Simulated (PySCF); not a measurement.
All values below come from PBE-D3(BJ)/def2-TZVP // r2SCAN-D4/def2-SVP in PySCF. Gas-phase values, no solvent. One relaxed conformer stands for a flexible species; it need not be the lowest. 

Reference species: [Zr(OH)4] (neutral, multiplicity 1).

The charge on the central atom (Mulliken) comes out as 1.62 e and the coordination number is 4.

Changed species: [Zr(F)3(OH)] (1 of 4 F replaced by OH; the reference has 4 of 4 F replaced by OH).

Problem. What does the change do to the charge on the central atom (Mulliken) and coordination number?

Solution. the charge on the central atom (Mulliken) hardly moves; the coordination number stays essentially unchanged.
